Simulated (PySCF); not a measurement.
# Computed properties of (Z)-1-bromo-1,2-difluoroprop-1-ene (C3H3BrF2), SMILES C/C(F)=C(\F)Br

(Z)-1-bromo-1,2-difluoroprop-1-ene (C₃H₃BrF₂), SMILES Br/C(F)=C(\F)C. Geometry optimised at B3LYP-D3(BJ)/def2-SVP. Other conformers were not sampled. All values are computed for the isolated molecule unless a solvent is named; none is compared with measurement here.

**Structure.** The optimised structure has Cs symmetry. All 21 harmonic modes at B3LYP-D3(BJ)/def2-SVP (PySCF) are real, so it is a minimum. With heavy atoms numbered as in [CH3:1]/[C:2]([F:3])=[C:4](\[F:5])[Br:6], the shortest bond between them is C4–F5 at 1.333 Å and the longest C4–Br6 at 1.879 Å.

**Vibrations.** The strongest infrared lines (harmonic, unscaled, degenerate partners summed) lie at 1216 cm⁻¹ (211 km/mol, C 66 %, F 29 %), 1303 cm⁻¹ (72 km/mol, C 66 %, H 20 %, F 14 %), 1038 cm⁻¹ (64 km/mol, C 48 %, H 48 %). The softest mode is at 139 cm⁻¹ and the zero-point energy is 34.4 kcal/mol.

**Electronic structure.** HF/def2-TZVP (PySCF) places the frontier levels at -9.81 and 3.76 eV, a gap of 13.57 eV, and gives a dipole moment of 1.88 D and a mean polarisability of 55.2 bohr³. PBE/def2-TZVP (PySCF) at the same geometry gives -5.79 and -1.15 eV, so its gap is 8.93 eV narrower. An orbital gap is neither the optical nor the fundamental gap.

**Excitations.** TDDFT-ωB97X/def2-SVPD (PySCF) has S1 at 5.59 eV (222 nm, f = 0.000, dark); the most intense of the 10 singlets computed lies at 7.05 eV (f = 0.48). T1 (TDA) is at 4.19 eV. TDDFT-PBE/def2-SVPD (PySCF) puts S1 at 4.75 eV. No vertical singlet excitation falls in the visible range (under 3.1 eV).

**NMR.** GIAO shifts at HF/pcSseg-1 (PySCF) (non-relativistic, atoms alike by connectivity averaged): ¹³C from 15.9 to 159.4 ppm against TMS; ¹H at 2.6 ppm against TMS; ¹⁹F from -122.3 to -119.0 ppm against CFCl3. Without spin–orbit terms, shifts of atoms bonded to Cl or Br come out too high.

**Solvation.** SMD-PBE0/def2-SVP (PySCF) gives 0.5 kcal/mol in water, -2.8 kcal/mol in N,N-dimethylformamide, -3.3 kcal/mol in acetonitrile (1 M in both phases, gas-phase geometry).
